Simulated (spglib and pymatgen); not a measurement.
## KCrF3 in I4/m

Space group I4/m (No. 87); a = b = 5.823 Å, c = 8.491 Å, α = β = γ = 90.00°

| atom | site | symmetry | x | y | z |
|---|---|---|---|---|---|
| K | 4d | -4.. | 0.0000 | 0.5000 | 0.2500 |
| Cr | 2b | 4/m.. | 0.0000 | 0.0000 | 0.5000 |
| Cr | 2a | 4/m.. | 0.0000 | 0.0000 | 0.0000 |
| F | 4e | 4.. | 0.0000 | 0.0000 | 0.2317 |
| F | 8h | m.. | 0.2658 | 0.2496 | 0.0000 |

Task: Which tensor components does the point group allow?

Result: 
```
Property                                                                                          Value
------------------------  -----------------------------------------------------------------------------
Point group                                                                                         4/m
Centre of inversion                                                                                 yes
Chiral (Sohncke) group                                                                               no
Spontaneous polarisation                                                                      forbidden
Dielectric tensor                                                 2 independent; non-zero ε11, ε22, ε33
Piezoelectric tensor                                                                           all zero
Elastic tensor            7 independent; non-zero C11, C12, C13, C16, C22, C23, C26, C33, C44, C55, C66
```

(Cartesian frame: a along x, b in the xy plane; Voigt indices.)

Structure: Materials Project mp-560547, relaxed with DFT. Analysis: spglib and pymatgen, 0.01 Å.
